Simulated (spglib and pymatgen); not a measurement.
## Ta$_{4}$Te$_{16}$Pd$_{3}$ in C2/m

Space group C2/m (No. 12); a = 21.8971 Å, b = 3.7886 Å, c = 18.1078 Å, α = 90.00°, β = 119.11°, γ = 90.00°

```csv
atom,site,symmetry,x,y,z
Ta,4i,m,0.0828,0.0000,0.8489
Ta,4i,m,0.2082,0.0000,0.5829
Te,4i,m,0.3790,0.0000,0.0183
Te,4i,m,0.0385,0.0000,0.1212
Te,4i,m,0.0175,0.5000,0.2652
Te,4i,m,0.0772,0.0000,0.6845
Te,4i,m,0.3137,0.0000,0.1350
Te,4i,m,0.2253,0.5000,0.2481
Te,4i,m,0.3985,0.0000,0.4821
Te,4i,m,0.1924,0.0000,0.4116
Pd,2b,2/m,0.0000,0.5000,0.0000
Pd,4i,m,0.3290,0.0000,0.3076
```

Problem. List all atoms of the conventional cell.

Solution. 46 atoms, in fractional coordinates:

```csv
atom,x,y,z
Ta,0.0828,0.0000,0.8489
Ta,0.4172,0.5000,0.1511
Ta,0.5828,0.5000,0.8489
Ta,0.9172,0.0000,0.1511
Ta,0.2082,0.0000,0.5829
Ta,0.2918,0.5000,0.4171
Ta,0.7082,0.5000,0.5829
Ta,0.7918,0.0000,0.4171
Te,0.1210,0.5000,0.9817
Te,0.3790,0.0000,0.0183
Te,0.6210,0.0000,0.9817
Te,0.8790,0.5000,0.0183
Te,0.0385,0.0000,0.1212
Te,0.4615,0.5000,0.8788
Te,0.5385,0.5000,0.1212
Te,0.9615,0.0000,0.8788
Te,0.0175,0.5000,0.2652
Te,0.4825,0.0000,0.7348
Te,0.5175,0.0000,0.2652
Te,0.9825,0.5000,0.7348
Te,0.0772,0.0000,0.6845
Te,0.4228,0.5000,0.3155
Te,0.5772,0.5000,0.6845
Te,0.9228,0.0000,0.3155
Te,0.1863,0.5000,0.8650
Te,0.3137,0.0000,0.1350
Te,0.6863,0.0000,0.8650
Te,0.8137,0.5000,0.1350
Te,0.2253,0.5000,0.2481
Te,0.2747,0.0000,0.7519
Te,0.7253,0.0000,0.2481
Te,0.7747,0.5000,0.7519
Te,0.1015,0.5000,0.5179
Te,0.3985,0.0000,0.4821
Te,0.6015,0.0000,0.5179
Te,0.8985,0.5000,0.4821
Te,0.1924,0.0000,0.4116
Te,0.3076,0.5000,0.5884
Te,0.6924,0.5000,0.4116
Te,0.8076,0.0000,0.5884
Pd,0.0000,0.5000,0.0000
Pd,0.5000,0.0000,0.0000
Pd,0.1710,0.5000,0.6924
Pd,0.3290,0.0000,0.3076
Pd,0.6710,0.0000,0.6924
Pd,0.8290,0.5000,0.3076
```

Structure: Materials Project mp-510426, relaxed with DFT. By spglib and pymatgen, symprec 0.01 Å.
